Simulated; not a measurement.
Checking a run of the unnamed code on Rb₂AgRuF₆ (Fm-3m, 10 atoms in the cell). The aim is a self-consistent single point with DFT, LDA (PW92), plane waves, default PAW files made with PBE.

Cell that was meant: a = 6.3741 Å, b = 6.3741 Å, c = 6.3741 Å, α = 60.00°, β = 60.00°, γ = 60.00°.

Part of the input:

```yaml
crystal:
  lattice:
    - [0.00000000, 8.51732300, 8.51732300]
    - [8.51732300, 0.00000000, 8.51732300]
    - [8.51732300, 8.51732300, 0.00000000]
  atoms:
    - { symbol: Rb, position: [0.75000000, 0.75000000, 0.75000000] }
    - { symbol: Rb, position: [0.25000000, 0.25000000, 0.25000000] }
```

The program printed (abridged):

```
WARN basis.ecutwfc = 420 eV, the default
WARN dft: RAYON_NUM_THREADS=1 ignored (pool sized by the plan → 1); use --threads N
   [... lines left out ...]
Initial density: superposition of atomic densities (chi_scale 0.1, normalization cell, long waves kept (reshape's long-wave potential 0.45 eV rms)), built for …
Starting moments: Σ|m| = 2 μB on 1 of 10 sites
Initial wavefunctions: pseudopotential atomic-orbital guess
Eigensolver: davidson
Functional: x = slater, c = lda
SCF iter   1: F=—  HF=-24324.038472 eV  |F-HF|=—  |Δ(HF+E_count)|=         —  Δρ=7.65e-2 (↑6.91e-2 ↓7.65e-2)  dr2=3.82e2  dr2_m=9.63e-1  M=0.495 μB ∫|m|=0.521 μB  β_m=0.30  ethr=3.10e-3  ⟨swp⟩=12.6  Hψ=2588  notcnv=0
Mixer restart at iter 1: flushing history
all-band conjugate gradients solve this SCF's bands
preconditioner: auto → none
   [... lines left out ...]
SCF iter  28: F=-24295.197914 eV  HF=-24295.197914 eV  |F-HF|=1.10e-9  |Δ(HF+E_count)|=  7.64e-11  Δρ=1.80e-7 (↑4.14e-9 ↓1.80e-7)  dr2=1.20e-9  dr2_m=9.25e-11  M=5.119 μB ∫|m|=5.511 μB  β_m=1.00  ethr=2.03e-12  ⟨swp⟩=1.0  Hψ=976  notcnv=0  κ⁻¹=1.9e-3(r=3)
SCF iter  29: F=-24295.197914 eV  HF=-24295.197914 eV  |F-HF|=1.42e-10  |Δ(HF+E_count)|=  1.46e-11  Δρ=6.51e-8 (↑3.36e-9 ↓6.51e-8)  dr2=1.49e-10  dr2_m=1.18e-11  M=5.119 μB ∫|m|=5.511 μB  ethr=1.26e-12  ⟨swp⟩=1.0  Hψ=976  notcnv=0
SCF 1 converged in 29 iterations: F = -24295.197914 eV  dr2 = 1.49e-10
an eigenvalue changed by more than its tolerance at an iteration that met the thresholds in force, so the SCF went on 5 times, its first undamped step at …
Magnetization: 5.1186 μB (50.0593 up, 44.9407 down)
Absolute magnetization: 5.5110 μB (∫|ρ↑−ρ↓|, with the PAW one-centre terms)
Spin contamination: 0.1082 ħ² per cell (⟨S²⟩ above its minimum at these occupations)
Per-site moments (μB) at R_I (Å): [(-0.00021250644123898803, 2.488896961019344), (-0.00021250644123905457, 2.4888969610193445), (-0.14553767681921498, 1.90714147422975), (3.0689229429838645, 1.6062542632702497), (0.3618005544774969, [...]
Free energy (F): -24295.197914 eV
   [... lines left out ...]
Fermi energy:    -4.195787 eV
   [... lines left out ...]
  atom  10  F      0.00000000     0.00000000     0.25262158
--- Stress (GPa, compression-positive) ---
       -0.852002       0.000000       0.000000
       -0.000000      -0.852002       0.000000
        0.000000      -0.000000      -0.852002
  P = ⅓ Tr σ = -0.8520 GPa (-8.520 kbar)
  The stress holds the Pulay correction. Without it, at fixed plane waves, as pw.x and ABINIT print it: P = -0.9402 GPa
```

Task: Can these results be used? Check the input.

Result: The run is not sound. The fault is this: lattice typed in bohr, read as angstrom. Bohr and ångström differ by a factor of 1.89; the cell that the program reads is then far too large or far too small. To fix it, give the lengths in the unit that the key or card expects. The run converged in 29 iterations without an error; against the sound input the free energy rises by 2.74 eV/atom, the pressure goes from -9.04 to -0.85 GPa, the largest force goes from 0.693 to 0.253 eV/Å and the size of the net moment goes from 0.10 to 0.51 μB/atom.

The sound input it was made from differs as follows (other fixes are possible):
```diff
-    - [0.00000000, 8.51732300, 8.51732300]
-    - [8.51732300, 0.00000000, 8.51732300]
-    - [8.51732300, 8.51732300, 0.00000000]
+    - [0.00000000, 4.50717300, 4.50717300]
+    - [4.50717300, 0.00000000, 4.50717300]
+    - [4.50717300, 4.50717300, 0.00000000]
```

With that input, the run converged in 14 iterations: free energy E − TS (on the zero of these files) -24322.5973 eV; Fermi level (on the code's own zero) 5.74 eV; pressure -9.04 GPa; largest force (vector length) 0.693 eV/Å; size of the cell's spin moment 0.98 μB (DFT, LDA (PW92), plane waves, default PAW files made with PBE).

On the sound input: the starting cell comes from a database of computed structures (which also holds hypothetical and non-ambient phases and stackings), without a prior relaxation at this level. Its lattice was rescaled by a random factor within 2.5 % of one. With one magnetic atom in the cell only a parallel order is possible. With a pressure of about -9 GPa the cell is away from its equilibrium volume at this level. The unnamed code's pressure includes its estimate of the finite-basis (Pulay) stress. Without the estimate this run gives -9.62 GPa.

Keys are those of the unnamed code.
